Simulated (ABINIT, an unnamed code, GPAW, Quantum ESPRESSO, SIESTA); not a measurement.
## One structure in several programs: TaF3 (P1, 4 atoms in the cell)

Self-consistent single point.

```
CELL_PARAMETERS angstrom
      4.16665     0.00000     0.00000
      0.00000     4.16665     0.00000
      0.00000     0.00000     4.16665
ATOMIC_POSITIONS crystal
  Ta 0.99773 0.00449 0.00359
  F  0.99519 0.50058 0.99374
  F  0.49985 0.99635 0.00544
  F  0.00723 0.99857 0.49723
```
Moments meant for the start (each program seeds them in its own way; μB, in the order of the atoms Ta F F F): 1.0 0.0 0.0 0.0.

Shared settings, as the unnamed code writes them: kpoints.mp_grid.grid = 3 3 3; scf.occupations.method = gaussian; scf.occupations.width = 0.0073 Ry. Potentials and cutoffs stand in the table.

```json
[
 {"code": "SIESTA", "model": "LDA PW92, numerical atomic orbitals DZP, PseudoDojo LDA standard norm-conserving potentials (rewritten from UPF to PSML)", "pressure (GPa)": "-11.82", "largest force (eV/Å)": "0.686", "size of the net moment (μB/atom)": "0.33", "cutoff": "grid 400 Ry"},
 {"code": "unnamed code", "model": "LDA (PW92), PAW files made with PBE", "pressure (GPa)": "-9.61", "largest force (eV/Å)": "0.647", "size of the net moment (μB/atom)": "0.33", "cutoff": "30.9 Ry"},
 {"code": "ABINIT", "model": "LDA (PW92), norm-conserving pseudopotentials (PseudoDojo nc-sr-04 LDA standard)", "pressure (GPa)": "-10.21", "largest force (eV/Å)": "0.623", "size of the net moment (μB/atom)": "0.33", "cutoff": "42 Ha"},
 {"code": "Quantum ESPRESSO", "model": "LDA (PZ), GBRV 1.5 ultrasoft (LDA) pseudopotentials", "pressure (GPa)": "-9.82", "largest force (eV/Å)": "0.663", "size of the net moment (μB/atom)": "0.33", "cutoff": "40 Ry"},
 {"code": "GPAW", "model": "LDA (Perdew-Wang 92), GPAW PAW datasets LDA (gpaw-data 1.0.1)", "pressure (GPa)": "–", "largest force (eV/Å)": "0.629", "size of the net moment (μB/atom)": "0.33", "cutoff": "900 eV"}
]
```

Size of the force on each atom (eV/Å): Sizes of forces hide their directions.

| code | Ta1 | F2 | F3 | F4 |
|---|---|---|---|---|
| SIESTA | 0.686 | 0.265 | 0.187 | 0.384 |
| unnamed code | 0.647 | 0.247 | 0.176 | 0.363 |
| ABINIT | 0.623 | 0.239 | 0.175 | 0.344 |
| Quantum ESPRESSO | 0.663 | 0.253 | 0.179 | 0.375 |
| GPAW | 0.629 | 0.240 | 0.174 | 0.349 |

A dash marks a value that a program does not give, or that is left out as unsure.

On the unnamed code's run: spin-orbit coupling is off. With one magnetic atom in the cell only a parallel order is possible.

The spread over the programs that give each value: pressure within 2.21 GPa; largest force within 0.063 eV/Å; size of the net moment within 0.00 μB/atom.

SIESTA uses small atom-centred bases, whose incompleteness enters pressures, forces and empty levels differently from a plane-wave cutoff. The unnamed code's pressure is given at a fixed set of plane waves, as the other plane-wave codes print theirs; with its correction for the finite basis it is -9.17 GPa (the shift of 0.44 GPa shows how far the cutoff is from converged). The pressure of GPAW is left out: its cutoff lies under the one at which its stress was checked. The same LDA comes in different parametrisations, which differ slightly. In the pressure, SIESTA (by 2.00) lies more than 1 GPa from the median of the plane-wave programs.

On the base mesh (4 4 4) the same programs gave: the unnamed code pressure -10.54 GPa; Quantum ESPRESSO pressure -10.73 GPa; ABINIT pressure -11.17 GPa; SIESTA pressure -11.90 GPa.

The values differ from the base mesh's, so the mesh still matters here: the table compares the programs at equal settings.

The starting cell comes from a database of computed structures (which also holds hypothetical and non-ambient phases and stackings), without a prior relaxation at this level. Its atoms were displaced at random from the sites of space group no. 221.

Left out of this page: CP2K (on another mesh).

Keys are those of the unnamed code.
